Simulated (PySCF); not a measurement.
Gas-phase reaction: 3 SiH₂ + 5 CH₃Cl ⇌ 2 (CH₃)₂SiH₂ + CH₃SiCl₃ + 2 HCl

Method: PySCF energies plus ideal-gas RRHO corrections (1 bar). † marks an energy on the PBE0/def2-TZVP geometry and frequencies. All species are closed-shell singlets. The harmonic model lacks anharmonicity and excited electronic states, which grow with temperature; levels with a mode under 35 cm⁻¹ are left out. Internal rotation in (CH₃)₂SiH₂, CH₃SiCl₃ is treated as a harmonic vibration of one conformer, which makes the entropy rough.

ΔH° and ΔS° at 298 K: BLYP/def2-TZVP† -1180 kJ, -475 J/K; M06-2X/def2-TZVP† -1302 kJ, -475 J/K; PBE/def2-TZVP† -1280 kJ, -475 J/K.

Task: With the heat capacities included, give log10 K (1 bar) at 600, 800, 1000, 1200, 2500 K from BLYP/def2-TZVP†, M06-2X/def2-TZVP†, PBE/def2-TZVP†.

Result: 
```
T (K)  BLYP/def2-TZVP†  M06-2X/def2-TZVP†  PBE/def2-TZVP†
-----  ---------------  -----------------  --------------
600               78.4               89.0            87.1
800               53.2               61.2            59.7
1000              38.2               44.6            43.4
1200              28.3               33.6            32.7
2500               3.4                6.0             5.5
```
